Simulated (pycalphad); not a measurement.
Computed with pycalphad from the COST 507 light-alloy database (1999), at 1 atm. The database dates from 1999; later assessments differ in places, in temperatures and in the compounds included. Amounts are mole fractions of atoms. Kinetics are ignored, which matters at the lower temperatures.

### Question
Give the equilibrium state of W-7.114Ti (wt.%) at 2950 K.

### Answer
BCC_A2, fraction 0.828, with 4.0 Ti wt.%; LIQUID, fraction 0.172, with 33.2 Ti wt.%.

### Question
Give the equilibrium state of W-7.114Ti (wt.%) at 650 K.

### Answer
BCC_A2, fraction 0.942, with 5.4 Ti wt.%; HCP_A3, fraction 0.058, with 99.97 Ti wt.%.

BCC_A2 is bcc; HCP_A3 is hcp.
